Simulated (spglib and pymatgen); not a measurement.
# TbMgTl structure problem

The cell below is in an arbitrary setting: basis, origin, orientation and order of atoms are not standard.

```yaml
crystal:
  lattice:
    - [-7.52885, 0.00000, 0.00000]
    - [3.76442, -6.52018, 0.00000]
    - [3.76442, 6.52018, 4.63989]
  atoms:
    - { symbol: Mg, position: [0.44177, 0.18950, 0.97418] }
    - { symbol: Mg, position: [0.95613, 0.94668, 0.97418] }
    - { symbol: Mg, position: [0.19895, 0.70386, 0.97418] }
    - { symbol: Tb, position: [0.12795, 0.44668, 0.47418] }
    - { symbol: Tb, position: [0.26995, 0.01768, 0.47418] }
    - { symbol: Tb, position: [0.69895, 0.87568, 0.47418] }
    - { symbol: Tl, position: [0.86562, 0.28002, 0.97418] }
    - { symbol: Tl, position: [0.53228, 0.61335, 0.97418] }
    - { symbol: Tl, position: [0.69895, 0.44668, 0.47418] }
```

Reduce this cell to its standard setting and name the space group.

Hexagonal, point group -6m2, Pearson symbol hP9; the primitive cell holds 9 atoms. Sites, in one of the equivalent choices of origin:

Space group P-62m (No. 189); a = b = 7.529 Å, c = 4.640 Å, α = β = 90.00°, γ = 120.00°

| atom | site | symmetry | x | y | z |
|---|---|---|---|---|---|
| Tb | 3f | m2m | 0.0000 | 0.5710 | 0.0000 |
| Mg | 3g | m2m | 0.7572 | 0.7572 | 0.5000 |
| Tl | 2d | -6.. | 0.3333 | 0.6667 | 0.5000 |
| Tl | 1a | -62m | 0.0000 | 0.0000 | 0.0000 |

The structure is the DFT-relaxed one (GGA, GGA+U or r2SCAN) of Materials Project entry mp-1206540. Worked out with spglib and pymatgen to 0.01 Å.
